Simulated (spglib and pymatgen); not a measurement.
```cif
data_Cs8F24Ga4Na4
_chemical_formula_sum 'Cs8 Na4 Ga4 F24'
_space_group_name_H-M_alt 'Fm-3m'
_space_group_IT_number 225
_space_group_name_Hall '-F 4 2 3'
_cell_length_a 8.83566
_cell_length_b 8.83566
_cell_length_c 8.83566
_cell_angle_alpha 90.000
_cell_angle_beta 90.000
_cell_angle_gamma 90.000
loop_
_atom_site_label
_atom_site_type_symbol
_atom_site_symmetry_multiplicity
_atom_site_Wyckoff_symbol
_atom_site_fract_x
_atom_site_fract_y
_atom_site_fract_z
_atom_site_occupancy
Cs1 Cs 8 c 0.25000 0.25000 0.25000 1
Na1 Na 4 b 0.50000 0.50000 0.50000 1
Ga1 Ga 4 a 0.00000 0.00000 0.00000 1
F1 F 24 e 0.00000 0.00000 0.22088 1
```

Q: Decompose the zone-centre vibrations into irreducible representations and say which are IR or Raman active.

A: Point group m-3m, 10 atoms in the primitive cell, 30 modes. Γ = A1g + Eg + T1g + 2T2g + 5T1u + T2u. Acoustic: T1u. IR active: 4T1u. Raman active: A1g + Eg + 2T2g. Silent: T1g + T2u. (Labels as in phonopy's character tables, standard setting.)

Coordinates from mp-1112570 of the Materials Project (computed, not measured). Worked out with spglib and pymatgen to 0.01 Å.
